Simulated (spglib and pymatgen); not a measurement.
YbRh2: cubic, a = 7.5009 Å, b = 7.5009 Å, c = 7.5009 Å, α = 90.00°, β = 90.00°, γ = 90.00°.

Question: Compute d for (230) and (3 -2 2) and their interplanar angle.

Answer: d(230) = 2.080 Å, d(3 -2 2) = 1.819 Å, angle between normals 90.0°; both lie in the zone [6 -4 -13].

Question: Give the spacings of the planes (120) and (331) and the angle between them.

Answer: d(120) = 3.355 Å, d(331) = 1.721 Å, angle between normals 22.6°; both lie in the zone [2 -1 -3].

Question: Give the spacings of the planes (121) and (3 2 -1) and the angle between them.

Answer: d(121) = 3.062 Å, d(3 2 -1) = 2.005 Å, angle between normals 49.1°; both lie in the zone [-1 1 -1].

Coordinates from mp-2235 of the Materials Project (computed, not measured). By spglib and pymatgen, symprec 0.01 Å.
